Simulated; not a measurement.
```
CELL_PARAMETERS angstrom
      7.63950     0.00000     0.00000
      0.00000     7.63950     0.00000
      0.00000     0.00000     4.83378
ATOMIC_POSITIONS crystal
  Pb 0.00000 0.00000 0.00000
  Pb 0.50000 0.50000 0.50000
  I  0.30075 0.30075 0.00000
  I  0.80075 0.19925 0.50000
  I  0.19925 0.80075 0.50000
  I  0.69925 0.69925 0.00000
```

Q: Give the reciprocal lattice vectors (with 2π) and the volume of the Brillouin zone.

A: rows in 1/Å:
```
0.8225  0.0000  0.0000
0.0000  0.8225  0.0000
0.0000  0.0000  1.2998
```

Zone volume 0.8793 Å⁻³.

Q: Reduce the Γ-centred 6×6×10 Monkhorst–Pack mesh by symmetry and time reversal: how many points are left?

A: 60 of 360.

The structure was relaxed: HSE06, not spin-polarised, no dispersion term. The cell is a decorated prototype, which may or may not be a known phase. Analysis: spglib and pymatgen, 0.01 Å.
